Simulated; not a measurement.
**Rb3N (built on the sites of a database entry of Na3N): from the cell to its phonons**

The cell of Rb3N (built on the sites of a database entry of Na3N) is at rest. What are its phonons? After the zone centre comes a 4×4×4 q mesh on a 8×8×8 k mesh.

Calculated with an electronic-structure code; DFT r2SCAN, scalar-relativistic, plane waves, PAW.

The structure was built from a prototype and need not be the compound's stable phase.

## 1. Starting point

It takes space group Fm-3m (No. 225, cubic). Conventional cell: a = 7.614 Å, b = 7.614 Å, c = 7.614 Å, α = 90.00°, β = 90.00°, γ = 90.00°. Rb has 8 Rb at 3.30 Å and 6 N at 3.81 Å nearest. Nearest to Rb lie 4 Rb at 3.30 Å and 4 N at 3.30 Å. N has 14 Rb at 3.30 to 3.81 Å nearest. Farther neighbours and most contacts between anions are not listed.

As a file:

```cif
data_structure
_symmetry_space_group_name_H-M 'P 1'
_symmetry_Int_Tables_number 1
_cell_length_a 5.3836
_cell_length_b 5.3836
_cell_length_c 5.3836
_cell_angle_alpha 60.000
_cell_angle_beta 60.000
_cell_angle_gamma 60.000
_cell_volume 110.33
loop_
_atom_site_label
_atom_site_type_symbol
_atom_site_fract_x
_atom_site_fract_y
_atom_site_fract_z
_atom_site_occupancy
Rb1 Rb 0.50000 0.50000 0.50000 1
Rb2 Rb 0.75000 0.75000 0.75000 1
Rb3 Rb 0.25000 0.25000 0.25000 1
N4 N 0.00000 0.00000 0.00000 1
```

## 2. Modes at Γ

The cell comes from relaxations at this level that are not shown. The zone centre comes first: it holds the modes that light can see, as far as symmetry allows. The response to a homogeneous field gives the Born charges and the dielectric tensor.

input.yaml

```yaml
crystal:
  lattice:
    - [0.0, 3.806788661, 3.806788661]
    - [3.806788661, 0.0, 3.806788661]
    - [3.806788661, 3.806788661, 0.0]
  atoms:
    - { symbol: Rb, position: [0.5, 0.5, 0.5] }
    - { symbol: Rb, position: [0.75, 0.75, 0.75] }
    - { symbol: Rb, position: [0.25, 0.25, 0.25] }
    - { symbol: "N", position: [0.0, 0.0, 0.0] }
kpoints:
  mp_grid: { grid: [8, 8, 8] }
hamiltonian:
  xc: r2scan
scf:
  occupations: { method: fixed }
output:
  eigenvalues: true
phonons:
  method: dfpt
  dielectric: true
  rigid_motions: translations
```

On the command line:

```bash
dft run input.yaml --threads 8 --pin off --max-ram 14336MiB --backend cpu --events-out ev --progress --plain --runs-dir out
```

Numbers of over 12 decimals in the logs are rounded to 6 here.

What it wrote:

```text
Engine: dft, aarch64-unknown-linux-gnu
Pseudopotentials: kind: paw
Pseudopotential: Rb, paw, valence charge 9, recommended cutoff 500 eV (meta_gga), Rb.paw
Pseudopotential: N, paw, valence charge 5, recommended cutoff 500 eV (meta_gga), N.paw
Functional definition: r2SCAN
  parameter k0 = 0.174
  parameter k1 = 0.065
  parameter a1 = 4.9479
  exchange = r2scan_x(k0 = k0, k1 = k1, a1 = a1)
  correlation = r2scan_c
Crystal: 4 atoms, lattice volume = 110.333 Å³
Basis set: ecut = 500 eV, 2741 PW (Γ), exchange–correlation on 320×320×320 points (512 copies of the dense FFT grid, shifted against one another)
Bands: 20, of which v1, the nominal top of the filled ones, is band 16 counted from 1 (15 counted from 0)
Symmetry: 48 space group operations
k-points: 95 of 512 (irreducible under 4 space group operations, time reversal used)
Non-local potential: Rb, projectors of the file, l = 0: 3, l = 1: 2, l = 2: 2
Non-local potential: N, projectors of the file, l = 0: 2, l = 1: 2, l = 2: 1
PAW form: soft (Blöchl's): semilocal exchange-correlation on the pseudo side does not see the compensation charge
PAW frozen core: Rb, regenerated for the run's functional (the file was generated under x = pbe(κ = 0.804, μ = 0.219515), c = pbe(β = 0.066725))
PAW frozen core: N, regenerated for the run's functional (the file was generated under x = pbe(κ = 0.804, μ = 0.219515), c = pbe(β = 0.066725))
PAW one-centre angular grid: Rb, 302 points (default); XC on 160 Gauss nodes
PAW one-centre angular grid: N, 302 points (default); XC on 160 Gauss nodes
Initial density: superposition of atomic densities (neutral atoms: chi_scale 0, normalization atom), corrected by the library's trained network
Initial wavefunctions: pseudopotential atomic-orbital guess
Functional: x = r2scan, c = r2scan; τ floored in thin density (d = 2e-4 eV/Å³)
SCF iter   1: F=—  HF=-10215.642206 eV  |F-HF|=—  |Δ(HF+E_count)|=         —  Δρ=6.89e-3  dr2=9.28e-2  dr2_τ=2.07e-2  ethr=1.77e-3  ⟨swp⟩=7.0  Hψ=9747  notcnv=0  defer=46
preconditioner: auto → none  [insulator: Δε(μ)=0.580 eV  Ē_g=13.242 eV  n_scr=14 (ndim 8)  ℏωp=18.0 eV  f_vac=0.000  ε∞_Penn≈2.9]
SCF iter   2: F=—  HF=-10215.712576 eV  |F-HF|=—  |Δ(HF+E_count)|=   7.04e-2  Δρ=1.26e-2  dr2=2.35e-1  dr2_τ=2.15e-2  ethr=2.90e-4  ⟨swp⟩=3.9  Hψ=4341  notcnv=0  defer=179  recentre
SCF iter   3: F=—  HF=-10215.684213 eV  |F-HF|=—  |Δ(HF+E_count)|=   2.84e-2  Δρ=4.05e-3  dr2=2.78e-2  dr2_τ=8.23e-4  ethr=2.90e-4  ⟨swp⟩=2.5  Hψ=2548  notcnv=0  defer=174
SCF iter   4: F=—  HF=-10215.680350 eV  |F-HF|=—  |Δ(HF+E_count)|=   3.86e-3  Δρ=1.19e-3  dr2=1.59e-3  dr2_τ=1.40e-4  ethr=8.70e-5  ⟨swp⟩=2.9  Hψ=2524  notcnv=0  defer=176
SCF iter   5: F=—  HF=-10215.680256 eV  |F-HF|=—  |Δ(HF+E_count)|=   9.42e-5  Δρ=2.85e-4  dr2=1.04e-4  dr2_τ=8.87e-6  ethr=4.97e-6  ⟨swp⟩=2.0  Hψ=2481  notcnv=0  defer=179
SCF iter   6: F=—  HF=-10215.680259 eV  |F-HF|=—  |Δ(HF+E_count)|=   3.16e-6  Δρ=1.01e-4  dr2=1.97e-5  dr2_τ=6.28e-7  ethr=3.24e-7  ⟨swp⟩=2.0  Hψ=2115  notcnv=0  defer=163
SCF iter   7: F=—  HF=-10215.680255 eV  |F-HF|=—  |Δ(HF+E_count)|=   4.04e-6  Δρ=8.51e-6  dr2=8.26e-8  dr2_τ=3.78e-9  ethr=6.15e-8  ⟨swp⟩=2.0  Hψ=2183  notcnv=0  defer=21
SCF iter   8: F=—  HF=-10215.680255 eV  |F-HF|=—  |Δ(HF+E_count)|=   1.92e-7  Δρ=1.05e-6  dr2=1.17e-9  dr2_τ=2.72e-10  ethr=2.58e-10  ⟨swp⟩=2.9  Hψ=3105  notcnv=0  defer=7
SCF iter   9: F=-10215.680255 eV  HF=-10215.680255 eV  |F-HF|=1.64e-11  |Δ(HF+E_count)|=  3.26e-10  Δρ=1.81e-7  dr2=2.01e-11  dr2_τ=4.96e-12  ethr=1.00e-12  ⟨swp⟩=10.0  Hψ=13753  notcnv=0
SCF 1 converged in 9 iterations: F = -10215.680255 eV  dr2 = 2.01e-11
  greatest PAW one-centre occupation: 0.974 electrons in one spin orbital (limit 2), on the Rb atom at site 2 (counted from 0), in its partial waves of l = 0
DFPT response loops at Γ: preconditioner auto → Resta (q_TF=auto, 2.220 Å⁻¹)  ε∞=11.5 (no band partly filled); β = 1.00, the filter's whole step (`scf.mixing.beta` (0.50) is not read by the response loops at its default; to damp them type it under 1.00, their step now; it binds the ground state too); Broyden in place of MSR1
── the response to a field inside a basis, on 8×8×8 k-points: an SCF that follows is theirs, and a resumed run solves both again ──
Bands: 17, of which v1, the nominal top of the filled ones, is band 16 counted from 1 (15 counted from 0)
k-points: 60 of 512 (irreducible under 12 space group operations)
Initial density: handed on by an earlier stage of this run
Initial wavefunctions: pseudopotential atomic-orbital guess (no wavefunctions were taken with the density)
Eigensolver: Dense (60 Hₖ)
SCF iter   1: F=—  HF=-10215.666857 eV  |F-HF|=—  |Δ(HF+E_count)|=         —  Δρ=1.02e-4  dr2=2.93e-6  dr2_τ=3.55e-6  ethr=1.00e-1
preconditioner: auto → none  [insulator: Δε(μ)=0.633 eV  Ē_g=12.733 eV  n_scr=14 (ndim 8)  ℏωp=18.0 eV  f_vac=0.000  ε∞_Penn≈3.0]
SCF iter   2: F=—  HF=-10215.666863 eV  |F-HF|=—  |Δ(HF+E_count)|=   5.85e-6  Δρ=6.29e-5  dr2=2.54e-6  dr2_τ=6.67e-7  ethr=9.14e-9
SCF iter   3: F=—  HF=-10215.666865 eV  |F-HF|=—  |Δ(HF+E_count)|=   1.43e-6  Δρ=6.65e-5  dr2=7.32e-6  dr2_τ=6.68e-7  ethr=7.92e-9  recentre
SCF iter   4: F=-10215.666863 eV  HF=-10215.666863 eV  |F-HF|=1.34e-8  |Δ(HF+E_count)|=   1.21e-6  Δρ=6.80e-6  dr2=4.87e-8  dr2_τ=4.82e-9  ethr=7.92e-9
SCF 1 converged in 4 iterations: F = -10215.666863 eV  dr2 = 4.87e-8
DFPT response loops at Γ: preconditioner auto → Resta (q_TF=auto, 2.220 Å⁻¹)  ε∞=9.7 (no band partly filled); β = 1.00, the filter's whole step (`scf.mixing.beta` (0.50) is not read by the response loops at its default; to damp them type it under 1.00, their step now; it binds the ground state too); Broyden in place of MSR1
WARN: field response: ε∞ stands inside a basis, on 8×8×8 points; the force constants stand on the 8×8×8 k-mesh, whose period is 12.54 times the interband length at k = (0.0000, 0.0000, 0.0000), direct gap 0.815 eV, under 14: take them and everything formed from them as unconverged, and compare with a denser kpoints.mp_grid
SCF converged after 9 iterations
Free energy (F): -10215.680255 eV
Harris-Foulkes:  -10215.680255 eV  (|F-HF|=1.64e-11)
Internal energy: -10215.680255 eV  (E = F + TS)
E sigma→0 (E₀):  -10215.680255 eV
Fermi energy:    7.477666 eV
--- Per-component energies (eV) ---
  E_band       = -207.854225
  E_kinetic    = 704.475232
  E_local      = -1588.106355  (includes V_loc(G=0)·N_el)
  E_nonlocal   = 561.574092
  E_hartree    = 375.811367
  E_xc         = -433.614843
  E_vxc        = -537.039135  (∫ρ·V_xc dr)
  E_paw        = -8031.481441  (= ΣΔE_a)
  E_vpaw       = -129.698625  (= ΣTr[D̂ρ^β])
  E_aug_tail   = 0.000016  (compensation charges beyond the density's cutoff)
  E_vtau       = 29.317807  (kinetic-family band-sum trace: ∫τ·v_τ [+ j·A + Jᵃ·Aᵃ] dr)
  E_ewald      = -1803.867977
  E_core_change = -0.470347  (= ΣΔE_core)
  E_smearing   = -0.000000  (= −TS)
  E_closure    = 0.000000  (closes the sum)
  Σ components = -10215.680255   (vs F -10215.680255, Δ=0.00e0)
--- Band table (eV; the first three rows and the last of 95) ---
  k-point 0: bands = [... 12 lower, -3.9530, 7.1152, 7.1152, 7.1152, 7.9300, 9.1478, 9.1478, 12.0042]
  k-point 1: bands = [... 12 lower, -3.8974, 6.8774, 7.0826, 7.0826, 8.4560, 9.3902, 9.3902, 11.6752]
  k-point 2: bands = [... 12 lower, -3.8105, 6.7349, 7.0371, 7.0371, 9.3625, 10.0189, 10.0189, 11.0777]
  k-point 94: bands = [... 12 lower, -3.7012, 7.0279, 7.0279, 7.3072, 10.1847, 10.2569, 10.2569, 10.5421]
--- Phonons (Γ-DFPT): 3 representative perturbations + reference, on 95 of 512 k-points (Σ response iterations 21) ---
  k mesh reduced under 4 symmetry operations, with k and −k counted as one. Each operation leaves every solved perturbation unchanged. A smaller set is not considered because the functional reads the kinetic-energy density
  ASR residual: 6.985e-5 → 0.000e0 eV/Å²; symmetrization residual: 1.972e-6 eV/Å²
  ASR residual per site (eV/Å²): 6.99e-5 5.29e-5 5.29e-5 5.68e-5
  Γ frequencies (cm⁻¹): -70.61 -70.61 -70.61 0.00 0.00 0.00 89.57 89.57 89.57 109.81 109.81 109.81
  ε∞ (high-frequency dielectric tensor):
        6.985478    -0.000000    -0.000000
       -0.000000     6.985478     0.000000
       -0.000000     0.000000     6.985478
  softest optical mode at Γ: -70.61 cm⁻¹; the repairs (sum rule, projections) moved no ω² at Γ by more than (1.25 cm⁻¹)²
  Born effective charges Z* (e; rows j = field, columns β = displacement):
    site 0:
         1.13498    0.00000    0.00000
         0.00000    1.13498   -0.00000
        -0.00000    0.00000    1.13498
    site 1:
         0.80245    0.00000    0.00000
        -0.00000    0.80245    0.00000
        -0.00000   -0.00000    0.80245
    site 2:
         0.80245    0.00000   -0.00000
        -0.00000    0.80245   -0.00000
        -0.00000    0.00000    0.80245
    site 3:
        -2.73988   -0.00000   -0.00000
        -0.00000   -2.73988    0.00000
         0.00000   -0.00000   -2.73988
  Z* charge neutrality: 2.863e-3 e pre-enforcement
  solved inside a basis spanned on kpoints, on 8×8×8 k-points, its susceptibility summed on 12×12×12: ε∞ is read to err by 2.7e-2, Z* by 1.7e-2 e (field_mesh: kpoints solves on kpoints); Z* is corrected for what the basis lacks
  optical modes at Γ without the LO–TO term, one row a degenerate level:
      ω (cm⁻¹)  modes    IR ((D/Å)²/amu)
        -70.61      3            37.2093
         89.57      3             0.0000
        109.81      3             1.9705
  optical modes at Γ + LO–TO along q̂ = [1.0000, 0.0000, 0.0000]:
      ω (cm⁻¹)  modes    IR ((D/Å)²/amu)
        -70.61      2            24.8062
         89.57      3             0.0000
        102.74      1             0.3821
        109.81      2             1.3137
        180.72      1            12.6778
  optical modes at Γ + LO–TO along q̂ = [0.0000, 1.0000, 0.0000]:
      ω (cm⁻¹)  modes    IR ((D/Å)²/amu)
        -70.61      2            24.8062
         89.57      3             0.0000
        102.74      1             0.3821
        109.81      2             1.3137
        180.72      1            12.6778
  optical modes at Γ + LO–TO along q̂ = [0.0000, 0.0000, 1.0000]:
      ω (cm⁻¹)  modes    IR ((D/Å)²/amu)
        -70.61      2            24.8062
         89.57      3             0.0000
        102.74      1             0.3821
        109.81      2             1.3137
        180.72      1            12.6778
```

Run time: 97 s. Hardware: 8 threads of Arm Neoverse V2, shared host; peak memory 7.7 GiB.

Reading the cycles: dr2 is the Hartree energy of the density residual (eV), the measure of convergence; HF is the Harris–Foulkes estimate of the energy, which meets the free energy F at convergence.

Numbers from this step:

| Quantity | Value |
| --- | --- |
| gap on the k-mesh | 0.4523 eV |
| volume per atom | 27.58 Å³ |
| sum-rule residual before enforcement | 6.99e-5 eV/Å² |
| miss of the charge sum rule | 0.002863 e |
| estimated error of the dielectric tensor | 0.02663 |
| estimated error of the Born charges | 0.01659 e |
| point group | m-3m |
| highest optical mode at the zone centre (no LO-TO term) | 109.8 cm⁻¹ |
| lowest optical zone-centre mode | -70.61 cm⁻¹ |
| mean high-frequency dielectric constant | 6.985 |
| largest Born charge (third of the trace) | -2.740 e |
| top of the zone-centre spectrum with the field | 180.7 cm⁻¹ |

Without the LO-TO term. Patterns of degenerate modes are one choice out of their space. Modes at Γ, with each element's share of the kinetic energy (negative means imaginary):

| mode | frequency (cm⁻¹) | symmetry | Rb % | N % |
| --- | --- | --- | --- | --- |
| 1 | -70.6 | T1u | 12 | 88 |
| 2 | -70.6 | T1u | 12 | 88 |
| 3 | -70.6 | T1u | 12 | 88 |
| 4 | 0.0 | acoustic | 95 | 5 |
| 5 | 0.0 | acoustic | 95 | 5 |
| 6 | 0.0 | acoustic | 95 | 5 |
| 7 | 89.6 | T2g | 100 | 0 |
| 8 | 89.6 | T2g | 100 | 0 |
| 9 | 89.6 | T2g | 100 | 0 |
| 10 | 109.8 | T1u | 93 | 7 |
| 11 | 109.8 | T1u | 93 | 7 |
| 12 | 109.8 | T1u | 93 | 7 |

Displacements in mode 3 (-70.6 cm⁻¹), the largest set to 1:
```
Rb1  0.00 -0.01 -0.15
Rb2  0.00  0.00 -0.01
Rb3  0.00  0.00 -0.01
N4   0.00  0.04  1.00
```

Displacements in mode 9 (89.6 cm⁻¹), the largest set to 1:
```
Rb1  0.00  0.00  0.00
Rb2  0.06  1.00  0.51
Rb3 -0.06 -1.00 -0.51
N4   0.00  0.00  0.00
```

Optical modes at the zone centre, without and with the macroscopic field of the longitudinal modes; each column is sorted by frequency, so a row need not hold one and the same mode. Modes with and without the field, by row:

| rank among optical modes | no field (cm⁻¹) | q along (1, 0, 0) (cm⁻¹) |
| --- | --- | --- |
| 1 | -70.6 | -70.6 |
| 2 | -70.6 | -70.6 |
| 3 | -70.6 | 89.6 |
| 4 | 89.6 | 89.6 |
| 5 | 89.6 | 89.6 |
| 6 | 89.6 | 102.7 |
| 7 | 109.8 | 109.8 |
| 8 | 109.8 | 109.8 |
| 9 | 109.8 | 180.7 |

Born charge (rows field, columns displacement) (e), principal values of the symmetric part by kind of site:

| atom | atoms with these values | low | middle | high | mean |
| --- | --- | --- | --- | --- | --- |
| Rb1 | 1 | 1.14 | 1.14 | 1.14 | 1.14 |
| Rb2 | 2 | 0.80 | 0.80 | 0.80 | 0.80 |
| N4 | 1 | -2.74 | -2.74 | -2.74 | -2.74 |

In full for Rb1:

```
1.14 0.00 0.00
0.00 1.14 0.00
0.00 0.00 1.14
```

High-frequency dielectric tensor:

```
6.99 0.00 0.00
0.00 6.99 0.00
0.00 0.00 6.99
```

Transverse modes; imaginary modes are left out. Infrared lines, with heights relative to the strongest:

| position (cm⁻¹) | label | relative intensity |
| --- | --- | --- |
| 90 | T2g | 0.0 |
| 110 | T1u | 100 |

Before it was imposed, the acoustic sum rule was missed by 7.0e-5 eV/Å² and the charge sum rule by 0.0029 e. Small misses are needed for a sound result but don't prove that mesh and cutoff are converged. The lowest optical mode is imaginary, 70.6i cm⁻¹, so the energy falls along it.

The log warns of the k mesh: “the force constants stand on the 8×8×8 k-mesh, whose period is 12.54 times the interband length at k = (0.0000, 0.0000, 0.0000), direct gap 0.815 eV, under 14: take them and everything formed from them as unconverged”.

(Part 1 of 2 ends here.)

[Logs are printed without paths, hosts, clocks, repeated set-up lines and the standing remarks that a program may print on its own settings, such as how far it seeks lower states.]

[Hosts, paths, dates, database ids (printed as entryN), source tags and the programs' standing remarks are cut or masked in the printed files.]
